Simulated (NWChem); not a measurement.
```tsv
	SMILES	formula	geometry optimised at
A	C/N=C\[SiH3]	C2H7NSi	B3LYP/6-31G* (spherical d)
B	F[Si](C=C)(F)F	C2H3F3Si	B3LYP/6-31G* (spherical d)
C	C/C=N\[SiH3]	C2H7NSi	B3LYP/6-31G* (spherical d)
D	C(=C(\F)[SiH2]F)/F	C2H3F3Si	B3LYP/6-31G* (spherical d)
```

**Question.** Rank by dipole moment, lowest first, as NWChem gives it at PW6B95/def2-TZVP. Flexible species stand in one conformer each, which need not be the lowest.

**Answer.** A (1.06 D), D (1.50 D), C (2.18 D), B (2.74 D)
